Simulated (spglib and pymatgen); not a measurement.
Film: Er2Al4CoGe2, I4/mmm (No. 139), a = b = 4.1103 Å, c = 19.4232 Å, α = β = γ = 90.00°.

Substrate: MgO, Fm-3m (No. 225), a = b = c = 4.1940 Å, α = β = γ = 90.00°; face (111).

**Question.** Find a small coincidence cell for low-index faces of Er2Al4CoGe2 on MgO (111), and its misfit.

**Answer.** Several could match; the one computed here: lattice matching after Zur and McGill, cells up to 250 Å², about 3 % in length and 1 % in angle, strain as put on the film; geometry alone, chemistry at the interface ignored.

```json
[
 {"film face": "(001)", "film meshes": "7", "substrate meshes": "16", "area (Å²)": "121.9", "side 1 (Å)": "5.93", "side 2 (Å)": "20.76", "angle (°)": "81.8", "strain 1 (%)": "+2.0", "strain 2 (%)": "+1.0"},
 {"film face": "(100)", "film meshes": "none", "substrate meshes": "–", "area (Å²)": "–", "side 1 (Å)": "–", "side 2 (Å)": "–", "angle (°)": "–", "strain 1 (%)": "–", "strain 2 (%)": "–"},
 {"film face": "(110)", "film meshes": "none", "substrate meshes": "–", "area (Å²)": "–", "side 1 (Å)": "–", "side 2 (Å)": "–", "angle (°)": "–", "strain 1 (%)": "–", "strain 2 (%)": "–"},
 {"film face": "(101)", "film meshes": "6", "substrate meshes": "32", "area (Å²)": "243.7", "side 1 (Å)": "10.27", "side 2 (Å)": "24.27", "angle (°)": "77.8", "strain 1 (%)": "+1.3", "strain 2 (%)": "-1.6"}
]
```

MgO: Structure: Materials Project mp-1265, relaxed with DFT.

Coordinates from mp-1205974 of the Materials Project (computed, not measured). By spglib and pymatgen, symprec 0.01 Å.
